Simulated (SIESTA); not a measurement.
Band structure of CdS (P1, 2 atoms in the cell).

```
CELL_PARAMETERS angstrom
      0.00000     2.94295     2.94295
      2.94295     0.00000     2.94295
      2.94295     2.94295     0.00000
ATOMIC_POSITIONS crystal
  Cd 0.99446 0.00244 0.99792
  S  0.25554 0.24756 0.25208
```

Method of the run: GGA PBE, numerical atomic orbitals DZP, PseudoDojo PBE standard norm-conserving potentials (rewritten from UPF to PSML) (SIESTA).

Settings: XC.functional = GGA; XC.authors = PBE; potentials = PseudoDojo PBE standard; PAO.BasisSize = DZP; PAO.EnergyShift = 0.01 Ry; MeshCutoff = 400 Ry; kgrid.MonkhorstPack = 7 7 7; OccupationFunction = FD; ElectronicTemperature = 0.05 eV; MaxSCFIterations = 150; SCF.Mixer.Method = Pulay; SCF.Mixer.Weight = 0.2; SCF.Mixer.History = 8; SCF.DM.Tolerance = 1.0E-04.

The starting cell comes from a database of computed structures (which also holds hypothetical and non-ambient phases and stackings), without a prior relaxation at this level. Its atoms were displaced at random from the sites of space group no. 216. Values carry the incompleteness of an atom-centred basis.

**Question.** Predict the gap along the standard path and the places of the band edges.

**Answer.** The gap along the path is 1.27 eV, direct at Γ to within 0.01 eV.

Levels in eV from the top of the valence band on the path, bands 10 to 14:
```json
[
 {"point": "Γ", "10": "-7.09", "11": "-0.04", "12": "-0.01", "13": "0.00", "14": "1.27"},
 {"point": "X", "10": "-6.70", "11": "-3.84", "12": "-1.83", "13": "-1.81", "14": "3.92"},
 {"point": "W", "10": "-6.54", "11": "-3.80", "12": "-2.20", "13": "-2.07", "14": "5.58"},
 {"point": "K", "10": "-6.59", "11": "-3.82", "12": "-2.42", "13": "-1.48", "14": "4.55"},
 {"point": "L", "10": "-6.76", "11": "-4.22", "12": "-0.75", "13": "-0.66", "14": "3.19"},
 {"point": "U", "10": "-6.59", "11": "-3.80", "12": "-2.40", "13": "-1.50", "14": "4.50"}
]
```

Higher empty bands are left out: an atom-centred basis made for the valence describes them poorly.
